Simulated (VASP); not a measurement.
# Lattice of RbAu5 across functionals and dispersion corrections, part 2 of 3

Which functional gives the lattice of RbAu5 as experiment finds it, and is a dearer one worth its cost? The start is a cell from a database of measured crystal structures.

VASP 6.6.1, plane waves and PAW; the level of theory is named at each step.

Still holding for the runs below: The k-mesh is coarse for a metal.

So far. Step 2 (Relaxation with PBEsol): It ends with forces that vanish by symmetry and a pressure of -0.02 GPa. The volume lies -0.5 % from that of the database's start, which holds the thermal and zero-point expansion of its experiment. The conventional cell has a = 5.730 and c = 4.470 Å.

### 3. Relaxation with LDA

This step: LDA; plane waves and PAW (Rb_sv, Au) (VASP 6.6.1).

LDA, the lowest rung, knows the local density alone.

File INCAR:

```
SYSTEM = RbAu5
PREC = Accurate
ENCUT = 520
EDIFF = 1E-06
NELM = 100
ISMEAR = -1
SIGMA = 0.05
LREAL = .FALSE.
ALGO = Normal
GGA = CA
NBANDS = 39
LASPH = .TRUE.
LORBIT = 11
LWAVE = .FALSE.
LCHARG = .FALSE.
KPAR = 2
IBRION = 2
NSW = 60
ISIF = 3
EDIFFG = -0.01
```

File POSCAR:

```
RbAu5
1.0
    5.7620000000      0.0000000000      0.0000000000
   -2.8810000000      4.9900383766      0.0000000000
    0.0000000000      0.0000000000      4.4420000000
Rb Au
1 5
Direct
    0.0000000000      0.0000000000      0.0000000000
    0.3333333333      0.6666666667      0.0000000000
    0.6666666667      0.3333333333      0.0000000000
    0.5000000000      0.0000000000      0.5000000000
    0.5000000000      0.5000000000      0.5000000000
    0.0000000000      0.5000000000      0.5000000000
```

File KPOINTS:

```
Automatic mesh
0
Gamma
5 5 5
0 0 0
```

PAW data sets: Rb_sv and Au (PBE family, release 64).

Command:

```console
mpirun -np 2 vasp_std
```

The log of the run:

```text
[banner, memory and clock lines left out]
running    2 mpi-ranks, on    1 nodes
 distrk:  each k-point on    1 cores,    2 groups
 distr:  one band on    1 cores,    1 groups

 POSCAR found type information on POSCAR RbAu
 POSCAR found :  2 types and       6 ions
 [... a notice as in an earlier step ...]

 LDA part: xc-table for (Slater(with rela. corr.)+CA(PZ))
 , standard interpolation
 POSCAR, INCAR and KPOINTS ok, starting setup
 FFT: planning ... GRIDC
 FFT: planning ... GRID_SOFT
 FFT: planning ... GRID
 WAVECAR not read
 entering main loop
       N       E                     dE             d eps       ncg     rms          rms(c)
DAV:   1     0.408372087300E+03    0.40837E+03   -0.32312E+04  1170   0.157E+03
DAV:   2    -0.105996997754E+02   -0.41897E+03   -0.39428E+03  1283   0.325E+02
DAV:   3    -0.268322436323E+02   -0.16233E+02   -0.15980E+02  1371   0.601E+01
DAV:   4    -0.272633548668E+02   -0.43111E+00   -0.43072E+00  1679   0.852E+00
DAV:   5    -0.272689529354E+02   -0.55981E-02   -0.55978E-02  1416   0.884E-01    0.188E+01
DAV:   6    -0.245433842184E+02    0.27256E+01   -0.92563E+00  1296   0.178E+01    0.107E+01
DAV:   7    -0.244779268157E+02    0.65457E-01   -0.33823E-01  1281   0.366E+00    0.579E+00
DAV:   8    -0.244494808432E+02    0.28446E-01   -0.41049E-02  1304   0.196E+00    0.747E-01
DAV:   9    -0.244479033351E+02    0.15775E-02   -0.56294E-03  1292   0.857E-01    0.986E-02
DAV:  10    -0.244479090530E+02   -0.57179E-05   -0.58727E-04  1419   0.141E-01    0.451E-02
DAV:  11    -0.244479060861E+02    0.29669E-05   -0.11266E-04  1426   0.983E-02    0.217E-02
DAV:  12    -0.244479048386E+02    0.12475E-05   -0.16493E-05  1326   0.470E-02    0.614E-03
DAV:  13    -0.244479045201E+02    0.31845E-06   -0.26717E-06  1042   0.124E-02
   1 F= -.24447905E+02 E0= -.24440702E+02  d E =-.244479E+02
 curvature:   0.00 expect dE= 0.000E+00 dE for cont linesearch  0.000E+00
 trial: gam= 0.00000 g(F)=  0.484E-48 g(S)=  0.137E+00 ort = 0.000E+00 (trialstep = 0.100E+01)
 search vector abs. value=  0.137E+00
 bond charge predicted
       N       E                     dE             d eps       ncg     rms          rms(c)
DAV:   1    -0.270625197362E+02   -0.26146E+01   -0.44935E+01  1191   0.424E+01    0.102E+01
DAV:   2    -0.245145967269E+02    0.25479E+01   -0.80314E+00  1212   0.172E+01    0.304E+00
DAV:   3    -0.244503120287E+02    0.64285E-01   -0.27515E-01  1260   0.282E+00    0.202E+00
DAV:   4    -0.244410900607E+02    0.92220E-02   -0.71804E-02  1367   0.118E+00    0.462E-01
DAV:   5    -0.244420004269E+02   -0.91037E-03   -0.66139E-03  1545   0.477E-01    0.203E-01
DAV:   6    -0.244421998535E+02   -0.19943E-03   -0.84803E-04  1276   0.160E-01    0.850E-02
DAV:   7    -0.244422542740E+02   -0.54421E-04   -0.13584E-04  1324   0.626E-02    0.188E-02
DAV:   8    -0.244422514569E+02    0.28171E-05   -0.56401E-06  1023   0.104E-02    0.117E-02
DAV:   9    -0.244422527814E+02   -0.13244E-05   -0.22972E-06  1100   0.800E-03    0.835E-04
DAV:  10    -0.244422527842E+02   -0.28704E-08   -0.17401E-07   613   0.186E-03
   2 F= -.24442253E+02 E0= -.24436727E+02  d E =0.565174E-02
[... from here on, the cycles between the ionic steps are left out ...]
   3 F= -.24482485E+02 E0= -.24476072E+02  d E =-.345807E-01
   4 F= -.24482478E+02 E0= -.24476082E+02  d E =-.345736E-01
   5 F= -.24485753E+02 E0= -.24479679E+02  d E =-.327502E-02
   6 F= -.24487595E+02 E0= -.24482047E+02  d E =-.511648E-02
   7 F= -.24487625E+02 E0= -.24482135E+02  d E =-.514672E-02
   8 F= -.24487624E+02 E0= -.24482151E+02  d E =-.514595E-02
   9 F= -.24487573E+02 E0= -.24482057E+02  d E =0.511103E-04
 trial-energy change:    0.000051  1 .order    0.000062   -0.000228    0.000352
 step:   0.4937(harm=  0.4617)  dis= 0.00000  next Energy=   -24.487673 (dE=-0.488E-04)
 bond charge predicted
       N       E                     dE             d eps       ncg     rms          rms(c)
DAV:   1    -0.244892793193E+02   -0.17064E-02   -0.28379E-02  1184   0.107E+00    0.248E-01
DAV:   2    -0.244877283036E+02    0.15510E-02   -0.46716E-03  1191   0.420E-01    0.946E-02
DAV:   3    -0.244876810194E+02    0.47284E-04   -0.18991E-04  1212   0.727E-02    0.659E-02
DAV:   4    -0.244876738579E+02    0.71614E-05   -0.54348E-05  1396   0.300E-02    0.994E-03
DAV:   5    -0.244876738606E+02   -0.26885E-08   -0.49203E-06  1346   0.117E-02
  10 F= -.24487674E+02 E0= -.24482182E+02  d E =-.498127E-04
 curvature:  -0.23 expect dE=-0.142E-06 dE for cont linesearch -0.755E-08
 trial: gam= 0.01541 g(F)=  0.599E-47 g(S)=  0.617E-06 ort =-0.252E-05 (trialstep = 0.104E+01)
 search vector abs. value=  0.586E-06
 reached required accuracy - stopping structural energy minimisation
```

Elapsed: 1.8 min, on 2 MPI ranks of Intel Xeon 6975P-C (Granite Rapids), shared host; peak memory 0.52 GiB; 3.5 min of CPU time.

OUTCAR, selected parts (step 3):

```text
The static configuration has the point symmetry D_6h.

 Found     15 irreducible k-points:

   NELECT =      64.0000    total number of electrons

 E-fermi :   6.7182

 k-point     1 :       0.0000    0.0000    0.0000
  band No.  band energies     occupation
    ...
     27       3.7423      2.00000
     28       4.6884      2.00000
     29       4.9626      2.00000
     30       4.9626      2.00000
     31       5.4511      2.00000
     32       7.4503      0.00000
     33       7.6204      0.00000
     34       7.6204      0.00000
     35       8.6545      0.00000
     36       8.6545      0.00000
    ...

 k-point     2 :       0.2000    0.0000    0.0000
  band No.  band energies     occupation
    ...
     27       3.6943      2.00000
     28       4.1815      2.00000
     29       4.4017      2.00000
     30       4.6880      2.00000
     31       4.9577      2.00000
     32       7.1011      0.00094
     33       7.3176      0.00001
     34       8.1206      0.00000
     35       9.3316      0.00000
     36       9.7159      0.00000
    ...

  Total        0.0032096      0.0032096     -0.0074931      0.0000000     -0.0000000      0.0000000
  in kB        0.0415817      0.0415817     -0.0970769      0.0000000     -0.0000000      0.0000000
  external PRESSURE =      -0.0046378 kB  Pullay stress =       0.0000000 kB

  energy-cutoff  :      520.00
  volume of cell :      123.67
      direct lattice vectors                 reciprocal lattice vectors
     5.668672770  0.000000000  0.000000000     0.176408137  0.101849285 -0.000000000
    -2.834336385  4.909214625 -0.000000000     0.000000000  0.203698570 -0.000000000
     0.000000000  0.000000000  4.443877687     0.000000000  0.000000000  0.225028696

 POSITION                                       TOTAL-FORCE (eV/Angst)
 -----------------------------------------------------------------------------------
      0.00000      0.00000     -0.00000         0.000000      0.000000      0.000000
     -0.00000      3.27281     -0.00000        -0.000000      0.000000      0.000000
      2.83434      1.63640     -0.00000         0.000000     -0.000000     -0.000000
      2.83434      0.00000      2.22194         0.000000     -0.000000      0.000000
      1.41717      2.45461      2.22194         0.000000     -0.000000      0.000000
     -1.41717      2.45461      2.22194         0.000000      0.000000      0.000000
 -----------------------------------------------------------------------------------
    total drift:                               -0.000000      0.000000     -0.000000

  FREE ENERGIE OF THE ION-ELECTRON SYSTEM (eV)
  ---------------------------------------------------
  free  energy   TOTEN  =       -24.4876738606 eV

  energy  without entropy=      -24.4766908627  energy(sigma->0) =      -24.48218236

 total charge
# of ion       s       p       d       tot
------------------------------------------
    1        1.955   5.337   0.053   7.344
    2        0.631   0.319   8.746   9.696
    3        0.631   0.319   8.746   9.696
    4        0.605   0.353   8.720   9.679
    5        0.605   0.353   8.720   9.679
    6        0.605   0.353   8.720   9.679
--------------------------------------------------
tot          5.032   7.035  43.707  55.773

[... 8 parts as in an earlier step ...]

[... 5 further parts left out ...]
```

CONTCAR:

```
RbAu5
   1.00000000000000
     5.6686727699847053    0.0000000000000000    0.0000000000000000
    -2.8343363849923526    4.9092146245422086   -0.0000000000000000
     0.0000000000000000    0.0000000000000000    4.4438776869939050
  Rb              Au
     1     5
Direct
     0.0000000000000000    0.0000000000000000    0.0000000000000000
     0.3333333332999970    0.6666666667000030    0.0000000000000000
     0.6666666667000030    0.3333333332999970    0.0000000000000000
     0.5000000000000000    0.0000000000000000    0.5000000000000000
     0.5000000000000000    0.5000000000000000    0.5000000000000000
     0.0000000000000000    0.5000000000000000    0.5000000000000000
```

The PAW data sets were made with PBE, though LDA sets exist; this is a small mismatch.

Relaxation path:

| step | energy less that of the first step (eV) | largest force (eV/Å) | pressure (GPa) | volume (Å³) |
| --- | --- | --- | --- | --- |
| 1 | 0.0000 | 0.0000 | -2.99 | 127.72 |
| 2 | 0.0057 | 0.0000 | 3.68 | 120.52 |
| 3 | -0.0346 | 0.0000 | -0.05 | 124.15 |
| 4 | -0.0346 | 0.0000 | 0.03 | 124.08 |
| 5 | -0.0378 | 0.0000 | 0.07 | 123.87 |
| 6 | -0.0397 | 0.0000 | 0.12 | 123.58 |
| 7 | -0.0397 | 0.0000 | 0.12 | 123.55 |
| 8 | -0.0397 | 0.0000 | 0.12 | 123.54 |
| 9 | -0.0397 | 0.0000 | -0.18 | 123.85 |
| 10 | -0.0398 | 0.0000 | 0.00 | 123.67 |

| conventional cell, symmetrised | before | after | change |
| --- | --- | --- | --- |
| a (Å) | 5.762 | 5.669 | -1.6 % |
| b (Å) | 5.762 | 5.669 | -1.6 % |
| c (Å) | 4.442 | 4.444 | +0.0 % |
| volume (Å³/atom) | 21.29 | 20.61 | -3.2 % |

Final coordinates:

```xyz
6
Lattice="5.6687 0.0000 0.0000 -2.8343 4.9092 0.0000 0.0000 0.0000 4.4439" Properties=species:S:1:pos:R:3 pbc="T T T"
Rb    0.0000    0.0000    0.0000
Au    0.0000    3.2728    0.0000
Au    2.8343    1.6364    0.0000
Au    2.8343    0.0000    2.2219
Au    1.4172    2.4546    2.2219
Au   -1.4172    2.4546    2.2219
```

Numbers from this step:

| Property | Result |
| --- | --- |
| free energy (TOTEN) | -24.49 eV |
| energy at zero smearing | -24.48 eV |
| Fermi energy | 6.718 eV |
| pressure | -4.64e-4 GPa |
| SCF cycles over all ionic steps | 67 |

It ends at 20.61 Å³/atom, -3.2 % from the start, with 0.00 GPa left. The conventional cell has a = 5.669 and c = 4.444 Å.

### 4. Relaxation with PBE

This step: PBE; plane waves and PAW (Rb_sv, Au) (VASP 6.6.1).

PBE, the usual starting point, adds the gradient of the density.

INCAR: that of step 3 with these lines changed.

```diff
@@ -9,3 +9,3 @@
 ALGO = Normal
-GGA = CA
+GGA = PE
 NBANDS = 39
```

POSCAR is that of step 3.

KPOINTS is that of step 3.

Command:

```console
mpirun -np 2 vasp_std
```

The log of the run:

```text
[banner, memory and clock lines left out]
running    2 mpi-ranks, on    1 nodes
[...]
LDA part: xc-table for (Slater+PW92), standard interpolation
 POSCAR, INCAR and KPOINTS ok, starting setup
[...]
entering main loop
       N       E                     dE             d eps       ncg     rms          rms(c)
DAV:   1     0.416064401045E+03    0.41606E+03   -0.32451E+04  1170   0.157E+03
DAV:   2    -0.356552608897E+01   -0.41963E+03   -0.39498E+03  1291   0.326E+02
DAV:   3    -0.193510373274E+02   -0.15786E+02   -0.15561E+02  1378   0.595E+01
DAV:   4    -0.197717906772E+02   -0.42075E+00   -0.42043E+00  1665   0.838E+00
[...]
DAV:  11    -0.180447451997E+02   -0.38829E-04   -0.11460E-04  1214   0.102E-01    0.208E-02
DAV:  12    -0.180447477272E+02   -0.25275E-05   -0.17001E-05  1332   0.449E-02    0.411E-03
DAV:  13    -0.180447480926E+02   -0.36542E-06   -0.27859E-06  1082   0.113E-02
   1 F= -.18044748E+02 E0= -.18037302E+02  d E =-.180447E+02
[... from here on, the cycles between the ionic steps are left out ...]
   2 F= -.18098469E+02 E0= -.18092486E+02  d E =-.537213E-01
   3 F= -.18178540E+02 E0= -.18171880E+02  d E =-.133792E+00
   4 F= -.18178510E+02 E0= -.18171825E+02  d E =-.133762E+00
   5 F= -.18179443E+02 E0= -.18172616E+02  d E =-.933247E-03
   6 F= -.18180532E+02 E0= -.18173455E+02  d E =-.202178E-02
   7 F= -.18179619E+02 E0= -.18172051E+02  d E =-.110938E-02
   8 F= -.18180691E+02 E0= -.18173474E+02  d E =-.218140E-02
   9 F= -.18180653E+02 E0= -.18173470E+02  d E =0.381862E-04
  10 F= -.18180728E+02 E0= -.18173525E+02  d E =-.367883E-04
[...]
reached required accuracy - stopping structural energy minimisation
```

Wall time 2.2 min (2 MPI ranks); peak memory 0.64 GiB.

From OUTCAR (step 4):

```text
  Total        0.0010779      0.0010779     -0.0026687      0.0000000      0.0000000     -0.0000000
  in kB        0.0126943      0.0126943     -0.0314288      0.0000000      0.0000000     -0.0000000
  external PRESSURE =      -0.0020134 kB  Pullay stress =       0.0000000 kB

 POSITION                                       TOTAL-FORCE (eV/Angst)
 -----------------------------------------------------------------------------------
      0.00000      0.00000      0.00000         0.000000      0.000000      0.000000
     -0.00000      3.40624      0.00000         0.000000     -0.000000      0.000000
      2.94989      1.70312      0.00000        -0.000000      0.000000      0.000000
      2.94989      0.00000      2.25661         0.000000     -0.000000      0.000000
      1.47495      2.55468      2.25661         0.000000     -0.000000      0.000000
     -1.47495      2.55468      2.25661         0.000000      0.000000      0.000000
 -----------------------------------------------------------------------------------
    total drift:                               -0.000000      0.000000     -0.000000

  FREE ENERGIE OF THE ION-ELECTRON SYSTEM (eV)
  ---------------------------------------------------
  free  energy   TOTEN  =       -18.1807279681 eV

  energy  without entropy=      -18.1663214619  energy(sigma->0) =      -18.17352471

[... 2 parts as in an earlier step ...]

[... 2 further parts left out ...]
[key lines of the parts left out:]
E-fermi :   5.9179
```

The steps of the relaxation:

| step | energy less that of the first step (eV) | largest force (eV/Å) | pressure (GPa) | volume (Å³) |
| --- | --- | --- | --- | --- |
| 1 | 0.0000 | 0.0000 | 5.75 | 127.72 |
| 2 | -0.0537 | 0.0000 | -3.43 | 142.37 |
| 3 | -0.1338 | 0.0000 | 0.02 | 135.57 |
| 4 | -0.1338 | 0.0000 | 0.11 | 135.41 |
| 5 | -0.1347 | 0.0000 | 0.10 | 135.53 |
| 6 | -0.1358 | 0.0000 | 0.09 | 135.77 |
| 7 | -0.1349 | 0.0000 | 0.09 | 136.24 |
| 8 | -0.1359 | 0.0000 | 0.08 | 135.90 |
| 9 | -0.1359 | 0.0000 | -0.11 | 136.25 |
| 10 | -0.1360 | 0.0000 | 0.00 | 136.05 |

| conventional cell, symmetrised | before | after | change |
| --- | --- | --- | --- |
| a (Å) | 5.762 | 5.900 | +2.4 % |
| b (Å) | 5.762 | 5.900 | +2.4 % |
| c (Å) | 4.442 | 4.513 | +1.6 % |
| volume (Å³/atom) | 21.29 | 22.67 | +6.5 % |

The relaxed structure:

```xyz
6
Lattice="5.8998 0.0000 0.0000 -2.9499 5.1094 0.0000 0.0000 0.0000 4.5132" Properties=species:S:1:pos:R:3 pbc="T T T"
Rb    0.0000    0.0000    0.0000
Au    0.0000    3.4062    0.0000
Au    2.9499    1.7031    0.0000
Au    2.9499    0.0000    2.2566
Au    1.4749    2.5547    2.2566
Au   -1.4749    2.5547    2.2566
```

It ends at 22.67 Å³/atom, +6.5 % from the start, with 0.00 GPa left. The conventional cell has a = 5.900 and c = 4.513 Å.

### 5. Relaxation with r2SCAN

This step: r2SCAN; plane waves and PAW (Rb_sv, Au) (VASP 6.6.1).

r2SCAN adds the kinetic-energy density, costs more than a GGA and is run with LASPH.

INCAR: that of step 4 with these lines changed.

```diff
@@ -9,5 +9,5 @@
 ALGO = Normal
-GGA = PE
+METAGGA = R2SCAN
+LASPH = .TRUE.
 NBANDS = 39
-LASPH = .TRUE.
 LORBIT = 11
```

POSCAR is that of step 4.

KPOINTS is that of step 4.

Command:

```console
mpirun -np 2 vasp_std
```

The log of the run:

```text
[banner, memory and clock lines left out]
running    2 mpi-ranks, on    1 nodes
[...]
[... a notice as in an earlier step ...]

 LDA part: xc-table for (None), standard interpolation
 POSCAR, INCAR and KPOINTS ok, starting setup
[...]
entering main loop
       N       E                     dE             d eps       ncg     rms          rms(c)
DAV:   1     0.153983391913E+03    0.15398E+03   -0.33186E+04  1170   0.161E+03
DAV:   2    -0.275004538664E+03   -0.42899E+03   -0.40353E+03  1283   0.333E+02
DAV:   3    -0.291753065239E+03   -0.16749E+02   -0.16495E+02  1411   0.618E+01
DAV:   4    -0.292238614874E+03   -0.48555E+00   -0.48485E+00  1702   0.889E+00
[...]
DAV:  12    -0.268142108948E+03   -0.14561E-04   -0.38224E-05  1355   0.425E-02    0.209E-02
DAV:  13    -0.268142097892E+03    0.11056E-04   -0.20944E-05  1335   0.265E-02    0.559E-03
DAV:  14    -0.268142097537E+03    0.35509E-06   -0.76026E-07   691   0.451E-03
   1 F= -.26814210E+03 E0= -.26813485E+03  d E =-.268142E+03
[... from here on, the cycles between the ionic steps are left out ...]
   2 F= -.26814737E+03 E0= -.26814128E+03  d E =-.527092E-02
   3 F= -.26818258E+03 E0= -.26817585E+03  d E =-.404836E-01
   4 F= -.26818292E+03 E0= -.26817613E+03  d E =-.338897E-03
   5 F= -.26818333E+03 E0= -.26817639E+03  d E =-.746613E-03
[...]
reached required accuracy - stopping structural energy minimisation
```

Elapsed: 4.3 min, on 2 MPI ranks; peak memory 0.65 GiB.

OUTCAR, selected parts (step 5):

```text
  Total       -0.0061079     -0.0061079      0.0061660      0.0000000      0.0000000      0.0000000
  in kB       -0.0740909     -0.0740909      0.0747955      0.0000000      0.0000000      0.0000000
  external PRESSURE =      -0.0244621 kB  Pullay stress =       0.0000000 kB

 POSITION                                       TOTAL-FORCE (eV/Angst)
 -----------------------------------------------------------------------------------
      0.00000      0.00000     -0.00000         0.000000      0.000000      0.000000
     -0.00000      3.36985     -0.00000        -0.000000     -0.000000      0.000000
      2.91837      1.68492     -0.00000         0.000000      0.000000     -0.000000
      2.91837      0.00000      2.23840         0.000000     -0.000000      0.000000
      1.45919      2.52738      2.23840         0.000000     -0.000000      0.000000
     -1.45919      2.52738      2.23840         0.000000      0.000000      0.000000
 -----------------------------------------------------------------------------------
    total drift:                               -0.000000      0.000000     -0.000000

  FREE ENERGIE OF THE ION-ELECTRON SYSTEM (eV)
  ---------------------------------------------------
  free  energy   TOTEN  =      -268.1833277434 eV

  energy  without entropy=     -268.1694506988  energy(sigma->0) =     -268.17638922

[... 2 parts as in an earlier step ...]

[... 2 further parts left out ...]
[key lines of the parts left out:]
E-fermi :   6.2002
```

(Part 2 of 3 ends here.)

[Lines on the potential files, build, host, timing and source positions are cut from VASP's logs without a mark.]

[Logs are printed without paths, hosts, clocks, repeated set-up lines and the standing remarks that a program may print on its own settings, such as how far it seeks lower states.]

[Hosts, paths, dates, database ids (printed as entryN), source tags and the programs' standing remarks are cut or masked in the printed files.]

[A measured line is paired with the nearest computed mode of its activity, which favours agreement.]

[In band tables of VASP the shares of atoms and orbitals are scaled to a sum of 1 inside the atoms' spheres.]
